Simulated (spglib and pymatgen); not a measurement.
# BN structure problem

BN: orthorhombic, a = 2.5033 Å, b = 6.9906 Å, c = 4.3322 Å, α = 90.00°, β = 90.00°, γ = 90.00°.

### Question
Give the spacings of the planes (203) and (221) and the angle between them.

### Answer
d(203) = 0.946 Å, d(221) = 1.137 Å, angle between normals 30.9°; both lie in the zone [-3 2 2].

### Question
Give the spacings of the planes (-2 3 1) and (001) and the angle between them.

### Answer
d(-2 3 1) = 1.069 Å, d(001) = 4.332 Å, angle between normals 75.7°; both lie in the zone [320].

### Question
Give the spacings of the planes (3 3 -1) and (-1 1 3) and the angle between them.

### Answer
d(3 3 -1) = 0.773 Å, d(-1 1 3) = 1.231 Å, angle between normals 123.3°; both lie in the zone [5 -4 3].

The structure is the DFT-relaxed one (GGA, GGA+U or r2SCAN) of Materials Project entry mp-685145. (spglib and pymatgen; tolerance 0.01 Å.)
